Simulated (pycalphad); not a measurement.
Effect of W content in Ti-W

Source of the numbers: pycalphad with the COST 507 light-alloy database (1999); pressure 1 atm. The database dates from 1999; later assessments differ in places, in temperatures and in the compounds included. Amounts are mole fractions of atoms. Kinetics are ignored, which matters at the lower temperatures.

Problem. One of these alloys has its liquidus at 1695 °C, its solidus at 1677 °C, and holds HCP_A3 0.92, BCC_A2 0.08 at 777 °C. Which?
A) Ti-2.377W (wt.%)
B) Ti-4.636W (wt.%)
C) Ti-8.965W (wt.%)
D) Ti-29.91W (wt.%)

Solution. A, Ti-2.377W (wt.%). The others: Ti-4.636W (wt.%), liquidus 1721, solidus 1686; Ti-8.965W (wt.%), liquidus 1772, solidus 1703; Ti-29.91W (wt.%), liquidus 2066, solidus 1794

BCC_A2 is bcc; HCP_A3 is hcp.
